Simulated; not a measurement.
# Direct or indirect: GaN (P6_3mc)

```
CELL_PARAMETERS angstrom
3.18000 0.00000 0.00000
-1.59000 2.75396 0.00000
0.00000 0.00000 5.16600
ATOMIC_POSITIONS crystal
Ga 0.66667 0.33333 0.50000
Ga 0.33333 0.66667 0.00000
N 0.66667 0.33333 0.87500
N 0.33333 0.66667 0.37500
```

Method: PBE, independent particles, without spin-orbit coupling, line width 0.1 eV (Gaussian). The band structure gives a fundamental gap of 1.96 eV. The spectrum of vertical transitions near the edge:

```json
{"E (eV)": "1.50", "Im ε, E ∥ xy": "0.00", "Im ε, E ∥ z": "0.00"}
{"E (eV)": "1.62", "Im ε, E ∥ xy": "0.00", "Im ε, E ∥ z": "0.00"}
{"E (eV)": "1.74", "Im ε, E ∥ xy": "0.00", "Im ε, E ∥ z": "0.00"}
{"E (eV)": "1.86", "Im ε, E ∥ xy": "0.02", "Im ε, E ∥ z": "0.00"}
{"E (eV)": "1.98", "Im ε, E ∥ xy": "0.25", "Im ε, E ∥ z": "0.11"}
{"E (eV)": "2.10", "Im ε, E ∥ xy": "0.61", "Im ε, E ∥ z": "0.47"}
{"E (eV)": "2.22", "Im ε, E ∥ xy": "0.83", "Im ε, E ∥ z": "0.78"}
{"E (eV)": "2.34", "Im ε, E ∥ xy": "0.96", "Im ε, E ∥ z": "0.96"}
{"E (eV)": "2.46", "Im ε, E ∥ xy": "1.06", "Im ε, E ∥ z": "1.09"}
{"E (eV)": "2.58", "Im ε, E ∥ xy": "1.13", "Im ε, E ∥ z": "1.18"}
{"E (eV)": "2.70", "Im ε, E ∥ xy": "1.18", "Im ε, E ∥ z": "1.26"}
{"E (eV)": "2.82", "Im ε, E ∥ xy": "1.23", "Im ε, E ∥ z": "1.32"}
{"E (eV)": "2.94", "Im ε, E ∥ xy": "1.27", "Im ε, E ∥ z": "1.37"}
{"E (eV)": "3.06", "Im ε, E ∥ xy": "1.30", "Im ε, E ∥ z": "1.42"}
{"E (eV)": "3.18", "Im ε, E ∥ xy": "1.33", "Im ε, E ∥ z": "1.47"}
```

**Question.** Is the gap direct or indirect, and about where do vertical transitions set in?

**Answer.** Direct: the band path has its least direct gap at the fundamental one, 1.96 eV, and the curves rise from there. Lines are broadened by 0.1 eV, which spreads the edge.

Wall times of the underlying runs (PBE, GaN, 4 atoms, k-mesh 8×8×5, cutoff 420 eV), all on 4 threads of Arm Neoverse V2, shared host:

| run | dense mesh | wall time |
| --- | --- | --- |
| SCF and bands | – | 1.6 s |
| SCF and optical response | 12×12×6 | 35 s |

[Logs are printed without paths, hosts, clocks, repeated set-up lines and the standing remarks that a program may print on its own settings, such as how far it seeks lower states.]
